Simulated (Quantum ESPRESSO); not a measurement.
## Collinear magnetic orders of Ce3AlC with Quantum ESPRESSO

A self-consistent run ends on one state, which hangs on the start. Several orders of Ce3AlC are started in Quantum ESPRESSO and their energies compared.

Program: Quantum ESPRESSO 7.5. Level of theory: PBE with U = 6 eV on Ce f (atomic projectors); plane waves with SSSP 1.3 efficiency PBE potentials, no spin-orbit coupling. Results are calculated unless marked as measured.

**1. Set-up**

It takes space group Pm-3m (No. 221, cubic). Conventional cell: a = 4.987 Å, b = 4.987 Å, c = 4.987 Å, α = 90.00°, β = 90.00°, γ = 90.00°. Ce has 2 C at 2.49 Å and 4 Al at 3.53 Å and 8 Ce at 3.53 Å nearest. Nearest to Al lie 12 Ce at 3.53 Å. Nearest to C lie 6 Ce at 2.49 Å. Farther neighbours are not listed.

The cell comes from Materials Project 2023-11-01, a database of computed structures, and need not be the stable phase.

**2. Run 1 (ferro +++)**

The signs are those of the starting moments on the seeded atoms, the atoms that are given a moment.

The input, pw.in:

```
&CONTROL
  calculation = 'scf'
  prefix = 'pwscf'
  outdir = './tmp'
  pseudo_dir = './pseudo'
  disk_io = 'nowf'
/
&SYSTEM
  ibrav = 0
  nat = 5
  ntyp = 3
  ecutwfc = 50
  ecutrho = 400
  nbnd = 32
  occupations = 'smearing'
  smearing = 'fd'
  degauss = 0.00734986
  nspin = 2
  starting_magnetization(1) = 0.0833
  starting_magnetization(2) = 0
  starting_magnetization(3) = 0
/
&ELECTRONS
  conv_thr = 1d-08
  electron_maxstep = 150
  mixing_beta = 0.3
/
ATOMIC_SPECIES
Ce    140.1160 Ce.paw.z_12.atompaw.wentzcovitch.v1.2.upf
Al     26.9815 Al.pbe-n-kjpaw_psl.1.0.0.UPF
C      12.0110 C.pbe-n-kjpaw_psl.1.0.0.UPF
CELL_PARAMETERS bohr
   9.4246430318    0.0000000000    0.0000000000
   0.0000000000    9.4246430318    0.0000000000
   0.0000000000    0.0000000000    9.4246430318
ATOMIC_POSITIONS crystal
Ce      0.0000000000    0.5000000000    0.5000000000
Ce      0.5000000000    0.0000000000    0.5000000000
Ce      0.5000000000    0.5000000000    0.0000000000
Al      0.0000000000    0.0000000000    0.0000000000
C       0.5000000000    0.5000000000    0.5000000000
K_POINTS automatic
6 6 6 0 0 0
HUBBARD {atomic}
U Ce-4f 6.0000
```

On the command line:

```bash
> OMP_NUM_THREADS=1 mpirun -n 4 pw.x -nk 4 -in pw.in > pw.out
```

Output:

```text
Program PWSCF v.7.5 starts

     file Ce.paw.z_12.atompaw.wentzcovitch.v1.2.upf: wavefunction(s)  6S 0P 5D 0D 4F 0F renormalized
     file Al.pbe-n-kjpaw_psl.1.0.0.UPF: wavefunction(s)  3S 3P renormalized
     file C.pbe-n-kjpaw_psl.1.0.0.UPF: wavefunction(s)  2S 2P renormalized
     Message from routine setup:
     using ibrav=0 with symmetry is DISCOURAGED, use correct ibrav instead

     K-points division:     npool     =       4
     Subspace diagonalization in iterative solution of the eigenvalue problem:

     G-vector sticks info
     --------------------
     sticks:   dense  smooth     PW     G-vecs:    dense   smooth      PW
     Sum        2809    1413    421               112931    39847    6355

     Using Slab Decomposition

     bravais-lattice index     =            0
     lattice parameter (alat)  =       9.4246  a.u.
     unit-cell volume          =     837.1335 (a.u.)^3
     number of atoms/cell      =            5
     number of atomic types    =            3
     number of electrons       =        43.00
     number of Kohn-Sham states=           32
     kinetic-energy cutoff     =      50.0000  Ry
     charge density cutoff     =     400.0000  Ry
     scf convergence threshold =      1.0E-08
     mixing beta               =       0.3000
     number of iterations used =            8  plain     mixing
     Exchange-correlation= SLA  PW   PBX  PBC
                           (   1   4   3   4   0   0   0)
     Hubbard projectors: atomic
     Hubbard parameters of DFT+U (Dudarev formulation) in eV:
     U(Ce-4f) =  6.0000

     Internal variables: lda_plus_u =T, lda_plus_u_kind = 0

     Internal variables: orbital_resolved =F, hub_pot_fix =F, apply_U = F

     celldm(1)=   9.424643  celldm(2)=   0.000000  celldm(3)=   0.000000
     celldm(4)=   0.000000  celldm(5)=   0.000000  celldm(6)=   0.000000

     crystal axes: (cart. coord. in units of alat)
               a(1) = (   1.000000   0.000000   0.000000 )
               a(2) = (   0.000000   1.000000   0.000000 )
               a(3) = (   0.000000   0.000000   1.000000 )

     reciprocal axes: (cart. coord. in units 2 pi/alat)
               b(1) = (  1.000000  0.000000  0.000000 )
               b(2) = (  0.000000  1.000000  0.000000 )
               b(3) = (  0.000000  0.000000  1.000000 )

     PseudoPot. # 1 for Ce read from file:
     Ce.paw.z_12.atompaw.wentzcovitch.v1.2.upf
     Pseudo is Projector augmented-wave + core cor, Zval = 12.0
     Generated using ATOMPAW code
     Shape of augmentation charge: BESSEL
     Using radial grid of 1102 points,  8 beta functions with:
                l(1) =   0
                l(2) =   0
                l(3) =   1
                l(4) =   1
                l(5) =   2
                l(6) =   2
                l(7) =   3
                l(8) =   3
     Q(r) pseudized with 0 coefficients

     PseudoPot. # 2 for Al read from file:
     Al.pbe-n-kjpaw_psl.1.0.0.UPF
     Pseudo is Projector augmented-wave + core cor, Zval =  3.0
     Generated using "atomic" code by A. Dal Corso  v.5.1
     Shape of augmentation charge: PSQ
     Using radial grid of 1135 points,  6 beta functions with:
                l(1) =   0
                l(2) =   0
                l(3) =   1
                l(4) =   1
                l(5) =   2
                l(6) =   2
     Q(r) pseudized with 0 coefficients

     PseudoPot. # 3 for C  read from file:
     C.pbe-n-kjpaw_psl.1.0.0.UPF
     Pseudo is Projector augmented-wave + core cor, Zval =  4.0
     Generated using "atomic" code by A. Dal Corso  v.5.1
     Shape of augmentation charge: PSQ
     Using radial grid of 1073 points,  4 beta functions with:
                l(1) =   0
                l(2) =   0
                l(3) =   1
                l(4) =   1
     Q(r) pseudized with 0 coefficients

     atomic species   valence    mass     pseudopotential
     Ce               12.00   140.11600     Ce( 1.00)
     Al                3.00    26.98150     Al( 1.00)
     C                 4.00    12.01100     C ( 1.00)

     Starting magnetic structure
     atomic species   magnetization
     Ce              0.083
     Al              0.000
     C               0.000

     48 Sym. Ops., with inversion, found

   Cartesian axes

     site n.     atom                  positions (alat units)
         1        Ce     tau(   1) = (   0.0000000   0.5000000   0.5000000  )
         2        Ce     tau(   2) = (   0.5000000   0.0000000   0.5000000  )
         3        Ce     tau(   3) = (   0.5000000   0.5000000   0.0000000  )
         4        Al     tau(   4) = (   0.0000000   0.0000000   0.0000000  )
         5        C      tau(   5) = (   0.5000000   0.5000000   0.5000000  )

     number of k points=    20  Fermi-Dirac smearing, width (Ry)=  0.0073
                       cart. coord. in units 2pi/alat
        k(    1) = (   0.0000000   0.0000000   0.0000000), wk =   0.0046296
        k(    2) = (   0.0000000   0.0000000   0.1666667), wk =   0.0277778
        k(    3) = (   0.0000000   0.0000000   0.3333333), wk =   0.0277778
        k(    4) = (   0.0000000   0.0000000  -0.5000000), wk =   0.0138889
        k(    5) = (   0.0000000   0.1666667   0.1666667), wk =   0.0555556
        [... 15 further k-points ...]

     Dense  grid:   112931 G-vectors     FFT dimensions: (  60,  60,  60)

     Smooth grid:    39847 G-vectors     FFT dimensions: (  45,  45,  45)

     Generating pointlists ...
     new r_m :   0.2063 (alat units)  1.9438 (a.u.) for type    1
     new r_m :   0.2917 (alat units)  2.7490 (a.u.) for type    2
     new r_m :   0.2063 (alat units)  1.9438 (a.u.) for type    3

     Initial potential from superposition of free atoms

     starting charge      42.9767, renormalised to      43.0000

     STARTING HUBBARD OCCUPATIONS:

     =================== HUBBARD OCCUPATIONS ===================
     ------------------------ ATOM    1 ------------------------
     Tr[ns(  1)] (up, down, total) =   1.00000  0.00000  1.00000
     Atomic magnetic moment for atom   1 =   1.00000
     [... lines left out ...]
     ------------------------ ATOM    2 ------------------------
     Tr[ns(  2)] (up, down, total) =   1.00000  0.00000  1.00000
     Atomic magnetic moment for atom   2 =   1.00000
     [... lines left out ...]
     ------------------------ ATOM    3 ------------------------
     Tr[ns(  3)] (up, down, total) =   1.00000  0.00000  1.00000
     Atomic magnetic moment for atom   3 =   1.00000
     [... lines left out ...]
     Number of occupied Hubbard levels =    3.0000

     Atomic wfc used for Hubbard projectors are NOT orthogonalized

     Starting wfcs are  104 randomized atomic wfcs
     Checking if some PAW data can be deallocated...

     Self-consistent Calculation

     iteration #  1     ecut=    50.00 Ry     beta= 0.30
     Davidson diagonalization with overlap
     ethr =  1.00E-02,  avg # of iterations =  1.8

     =================== HUBBARD OCCUPATIONS ===================
     ------------------------ ATOM    1 ------------------------
     Tr[ns(  1)] (up, down, total) =   0.12711  0.40847  0.53558
     Atomic magnetic moment for atom   1 =  -0.28136
     [... lines left out ...]
     ------------------------ ATOM    2 ------------------------
     Tr[ns(  2)] (up, down, total) =   0.12711  0.40847  0.53558
     Atomic magnetic moment for atom   2 =  -0.28136
     [... lines left out ...]
     ------------------------ ATOM    3 ------------------------
     Tr[ns(  3)] (up, down, total) =   0.12711  0.40847  0.53558
     Atomic magnetic moment for atom   3 =  -0.28136
     [... lines left out ...]
     Number of occupied Hubbard levels =    1.6067

     total energy              =   -1502.26041202 Ry
     estimated scf accuracy    <       2.05305977 Ry

     total magnetization       =    -0.22 Bohr mag/cell
     absolute magnetization    =     1.43 Bohr mag/cell

     iteration #  2     ecut=    50.00 Ry     beta= 0.30
     Davidson diagonalization with overlap
     ethr =  4.77E-03,  avg # of iterations =  2.9

     total energy              =   -1502.78203246 Ry
     estimated scf accuracy    <       4.09780805 Ry

     total magnetization       =    -5.75 Bohr mag/cell
     absolute magnetization    =     6.30 Bohr mag/cell

     iteration #  3     ecut=    50.00 Ry     beta= 0.30
     Davidson diagonalization with overlap
     ethr =  4.77E-03,  avg # of iterations =  1.2

     total energy              =   -1503.54990780 Ry
     estimated scf accuracy    <       0.34113938 Ry

     total magnetization       =    -0.80 Bohr mag/cell
     absolute magnetization    =     1.53 Bohr mag/cell

     [... further iterations left out ...]

     iteration # 44     ecut=    50.00 Ry     beta= 0.30
     Davidson diagonalization with overlap
     ethr =  3.41E-11,  avg # of iterations =  4.0

     negative rho (up, down):  4.746E-03 0.000E+00

     total energy              =   -1503.57462558 Ry
     estimated scf accuracy    <       0.00000002 Ry

     total magnetization       =    -1.64 Bohr mag/cell
     absolute magnetization    =     1.96 Bohr mag/cell

     iteration # 45     ecut=    50.00 Ry     beta= 0.30
     Davidson diagonalization with overlap
     ethr =  3.41E-11,  avg # of iterations =  7.1

     negative rho (up, down):  4.746E-03 0.000E+00

     total energy              =   -1503.57462552 Ry
     estimated scf accuracy    <       0.00000002 Ry

     total magnetization       =    -1.64 Bohr mag/cell
     absolute magnetization    =     1.96 Bohr mag/cell

     iteration # 46     ecut=    50.00 Ry     beta= 0.30
     Davidson diagonalization with overlap
     ethr =  3.41E-11,  avg # of iterations =  8.7

     negative rho (up, down):  4.746E-03 0.000E+00

     total energy              =   -1503.57462544 Ry
     estimated scf accuracy    <       0.00000004 Ry

     total magnetization       =    -1.64 Bohr mag/cell
     absolute magnetization    =     1.96 Bohr mag/cell

     iteration # 47     ecut=    50.00 Ry     beta= 0.30
     Davidson diagonalization with overlap
     ethr =  3.41E-11,  avg # of iterations = 10.1

     negative rho (up, down):  4.750E-03 0.000E+00

     Magnetic moment per site  (integrated on atomic sphere of radius R)
     atom   1 (R=0.206)  charge=  7.6626  magn= -0.5265
     atom   2 (R=0.206)  charge=  7.6626  magn= -0.5265
     atom   3 (R=0.206)  charge=  7.6626  magn= -0.5265
     atom   4 (R=0.292)  charge=  2.5869  magn=  0.0345
     atom   5 (R=0.206)  charge=  4.1512  magn=  0.1124

     End of self-consistent calculation

     =================== HUBBARD OCCUPATIONS ===================
     ------------------------ ATOM    1 ------------------------
     Tr[ns(  1)] (up, down, total) =   0.10964  0.69421  0.80385
     Atomic magnetic moment for atom   1 =  -0.58458
     [... lines left out ...]
     ------------------------ ATOM    2 ------------------------
     Tr[ns(  2)] (up, down, total) =   0.10964  0.69421  0.80385
     Atomic magnetic moment for atom   2 =  -0.58458
     [... lines left out ...]
     ------------------------ ATOM    3 ------------------------
     Tr[ns(  3)] (up, down, total) =   0.10964  0.69421  0.80385
     Atomic magnetic moment for atom   3 =  -0.58458
     [... lines left out ...]
     Number of occupied Hubbard levels =    2.4115

     [... lines left out ...]
     the Fermi energy is    11.4936 ev

!    total energy              =   -1503.57462560 Ry
     total all-electron energy =     -2007.481505 Ry
     estimated scf accuracy    <          9.6E-09 Ry
     smearing contrib. (-TS)   =      -0.02711169 Ry
     internal energy E=F+TS    =   -1503.54751391 Ry

     The total energy is F=E-TS. E is the sum of the following terms:
     one-electron contribution =     -34.49049019 Ry
     hartree contribution      =      42.78919890 Ry
     xc contribution           =     -48.02914981 Ry
     ewald contribution        =    -209.30693742 Ry
     Hubbard energy            =       0.43382194 Ry
     one-center paw contrib.   =   -1254.94395732 Ry

     total magnetization       =    -1.64 Bohr mag/cell
     absolute magnetization    =     1.96 Bohr mag/cell

     convergence has been achieved in  47 iterations

=------------------------------------------------------------------------------=
   JOB DONE.
=------------------------------------------------------------------------------=
```

Run time: 5.4 min. Hardware: 4 MPI ranks of Intel Xeon Platinum 8375C at 2.90GHz (Ice Lake), shared host; peak memory 1.7 GiB.

Spin moment in the atom's sphere by atom:

| atom | spin moment in the atom's sphere (μB) |
| --- | --- |
| Ce1 | -0.526 |
| Ce2 | -0.526 |
| Ce3 | -0.526 |
| Al4 | 0.035 |
| C5 | 0.112 |

Numbers from this step:

- smearing term TS: 0.3689 eV
- magnetization: -1.642 μB
- absolute magnetization: 1.958 μB
- final state: ferromagnetic

(Part 1 of 2 ends here.)

[Logs and program files are shortened in this print: banners, set-up blocks, solver, clock and traceback lines can be left out without a mark of their own.]

[Logs are printed without paths, hosts, clocks, repeated set-up lines and the standing remarks that a program may print on its own settings, such as how far it seeks lower states.]

[Hosts, paths, dates, database ids (printed as entryN), source tags and the programs' standing remarks are cut or masked in the printed files.]

[Where a cell is said to come from a database of computed structures, the database is the Materials Project.]
